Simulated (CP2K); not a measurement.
Converging the setting basis: SiS2 (C2, 6 atoms in the cell)

```yaml
crystal:
  lattice:
    - [6.29870, 0.00000, 0.00000]
    - [-3.87907, 4.96251, 0.00000]
    - [1.28127, -3.69586, 4.93687]
  atoms:
    - { symbol: Si, position: [0.75906, 0.75906, 0.00000] }
    - { symbol: Si, position: [0.25000, 0.25000, 0.00000] }
    - { symbol: S, position: [0.88475, 0.79856, 0.68331] }
    - { symbol: S, position: [0.11525, 0.20144, 0.31669] }
    - { symbol: S, position: [0.61525, 0.29856, 0.91381] }
    - { symbol: S, position: [0.38475, 0.70144, 0.08619] }
```

Level of theory: CP2K 2026.2 with PBE, GPW, TZV2P-MOLOPT-PBE-GTH basis, GTH-PBE potentials (POTENTIAL_UZH).

Base settings: CUTOFF = 400 Ry; REL_CUTOFF = 50 Ry; SMEAR/METHOD = FERMI_DIRAC; ELECTRONIC_TEMPERATURE = 116.05 K; KPOINTS/SCHEME = MONKHORST-PACK 2 2 2; GAMMA_CENTERED = T; XC_FUNCTIONAL = PBE; Si/BASIS_SET = DZVP-MOLOPT-SR-GTH-q4; Si/POTENTIAL = GTH-PBE-q4; S/BASIS_SET = DZVP-MOLOPT-SR-GTH-q6.

Moved along: Si/BASIS_SET, S/BASIS_SET, METHOD, ADDED_MOS, Si/POTENTIAL.

The second cell is the first with its lattice scaled by 0.98.

The mesh stays at the base's, so the ladder's end is converged at best in this setting alone.

The sets are ordered by size and need not be nested.

Only quantities that move along the ladder and can be compared are tabulated; the gap is left out on so coarse a mesh.

The starting cell comes from a database of computed structures (which also holds hypothetical and non-ambient phases and stackings), without a prior relaxation at this level. Its lattice was rescaled by up to half a per cent. One atom was moved a little off its site on purpose. Values carry the incompleteness of an atom-centred basis. In the base run, forces exceed 1 eV/Å.

| basis (functions) | energy of the compressed cell less the first (meV/atom) | pressure (GPa) | largest difference of a force vector from the last step's (eV/Å) |
|---|---|---|---|
| SZV-MOLOPT-SR-GTH-q4; SZV-MOLOPT-SR-GTH-q6 (24) | 180.72 | 15.83 | 2.469 |
| SZV-MOLOPT-GTH-q4; SZV-MOLOPT-GTH-q6 (24) | 186.46 | 16.40 | 2.652 |
| DZVP-MOLOPT-GTH-q4; DZVP-MOLOPT-GTH-q6 (78) | 46.51 | 2.56 | 0.122 |
| DZVP-MOLOPT-PBE-GTH-q4; DZVP-MOLOPT-PBE-GTH-q6 (78) | 50.36 | 2.93 | 0.039 |
| DZVP-MOLOPT-SR-GTH-q4; DZVP-MOLOPT-SR-GTH-q6 (78) | 48.14 | 2.72 | 0.031 |
| TZVP-MOLOPT-PBE-GTH-q4; TZVP-MOLOPT-PBE-GTH-q6 (102) | 50.42 | 2.94 | 0.049 |
| TZVP-MOLOPT-GTH-q4; TZVP-MOLOPT-GTH-q6 (102) | 49.03 | 2.82 | 0.016 |
| pob-DZVP-rev2 (108) | 89.97 | 6.93 | 1.099 |
| pob-TZVP-rev2 (132) | 79.93 | 5.84 | 0.810 |
| TZV2P-MOLOPT-GTH-q4; TZV2P-MOLOPT-GTH-q6 (132) | 49.10 | 2.82 | 0.016 |
| TZV2P-MOLOPT-PBE-GTH-q4; TZV2P-MOLOPT-PBE-GTH-q6 (174) | 47.79 | 2.68 | 0.000 |

Coarsest basis (functions) that holds the forces within 0.02 eV/Å: not settled: the last two steps still differ by 0.016 eV/Å, over half the tolerance, so the ladder does not show it.

Coarsest basis (functions) that holds the pressure within 0.5 GPa of the last step, with all finer ones: TZV2P-MOLOPT-GTH-q4; TZV2P-MOLOPT-GTH-q6 (132); the step before is off by 3.2 GPa.

Coarsest basis (functions) that holds the energy of the compressed cell less the first within 2 meV/atom: not settled: the last two steps still differ by 1.3 meV/atom, over half the tolerance, so the ladder does not show it.
